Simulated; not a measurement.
The pair A = AsH3 (SMILES [AsH3]) (first 4 atoms), B = C2H6 (SMILES CC); geometry from B3LYP-D3(BJ)/def2-TZVP.
(charge 0, multiplicity 1):
```xyz
12

As    -0.013    -0.090    -0.240
H     -0.536    -0.003    -1.670
H      0.243     1.412    -0.182
H     -1.413     0.070     0.343
C      0.264     0.684     3.405
C     -0.274    -0.705     3.736
H     -0.459     1.263     2.827
H      1.184     0.624     2.820
H      0.487     1.251     4.311
H     -1.199    -0.645     4.312
H      0.446    -1.278     4.324
H     -0.485    -1.275     2.829
```

Correlated levels freeze the cores. Filled d and f shells under p-block atoms count as core. MP2 and its Hartree–Fock in aug-cc-pVTZ are density fitted.

Codes used: the program.

The counterpoise-corrected interaction energy is E(AB) − E(A in the pair's basis) − E(B in the pair's basis). Total energies (hartree):

| level | AB | A in the pair's basis | B in the pair's basis |
|---|---|---|---|
| HF/aug-cc-pVDZ | -2315.1362604 | -2235.9005293 | -79.2373821 |
| MP2/aug-cc-pVDZ | -2315.5852066 | -2236.0324405 | -79.5512190 |
| HF/aug-cc-pVTZ | -2315.2321390 | -2235.9735492 | -79.2602466 |
| MP2/aug-cc-pVTZ | -2315.7714975 | -2236.1341991 | -79.6353767 |
| CCSD(T)/aug-cc-pVDZ | -2315.6641143 | -2236.0651095 | -79.5976127 |

Work out the counterpoise-corrected interaction energy at the basis-set limit: extrapolate the MP2 correlation part as X⁻³, take Hartree–Fock from the larger set, and add the CCSD(T) − MP2 difference of aug-cc-pVDZ.


1. Differences (1 hartree = 627.509 kcal/mol): HF/aug-cc-pVDZ 1.036; MP2/aug-cc-pVDZ -0.971; HF/aug-cc-pVTZ 1.040; MP2/aug-cc-pVTZ -1.206; CCSD(T)/aug-cc-pVDZ -0.874.
2. Correlation parts, MP2 less HF: -2.007 in aug-cc-pVDZ (X = 2), -2.245 in aug-cc-pVTZ (X = 3).
3. Limit (3³·(-2.245) − 2³·(-2.007))/(3³ − 2³) = -2.346; with HF/aug-cc-pVTZ it gives -1.306.
4. CCSD(T) less MP2 in aug-cc-pVDZ: 0.097.
Result: -1.21 kcal/mol, against -0.97 at MP2/aug-cc-pVDZ. It is an estimate of this method's limit, not of the exact value.
